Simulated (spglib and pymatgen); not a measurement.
**Ba(CuSb)$_{2}$ in P4/nmm**

Space group P4/nmm, origin choice 1 (No. 129); a = 4.690 Å, b = 4.690 Å, c = 10.778 Å, α = 90.00°, β = 90.00°, γ = 90.00°

```csv
atom,site,symmetry,x,y,z
Ba,2c,4mm,0.5000,0.0000,0.2383
Cu,2a,-4m2,0.0000,0.0000,0.0000
Cu,2c,4mm,0.0000,0.5000,0.3713
Sb,2b,-4m2,0.5000,0.5000,0.5000
Sb,2c,4mm,0.0000,0.5000,0.1249
```

All Sb atoms are moved by 0.15 Å along [010], the rest is kept.

**Question.** Which space group has the crystal after this change?

**Answer.** Orthorhombic, point group mm2 (order 4, from 16), Pearson symbol oP10. Geometry alone; nothing is said of energy. Sites in one of the equivalent settings:

Space group Pmn2₁ (No. 31); a = 4.6900 Å, b = 10.7783 Å, c = 4.6900 Å, α = 90.00°, β = 90.00°, γ = 90.00°

```csv
atom,site,symmetry,x,y,z
Ba,2a,m..,0.0000,0.2383,0.5000
Cu,2a,m..,0.0000,0.0000,0.0000
Cu,2a,m..,0.5000,0.3713,0.0000
Sb,2a,m..,0.5000,0.5000,0.5320
Sb,2a,m..,0.5000,0.1249,0.0320
```

Structure: Materials Project mp-1080702, relaxed with DFT. Worked out with spglib and pymatgen to 0.01 Å.
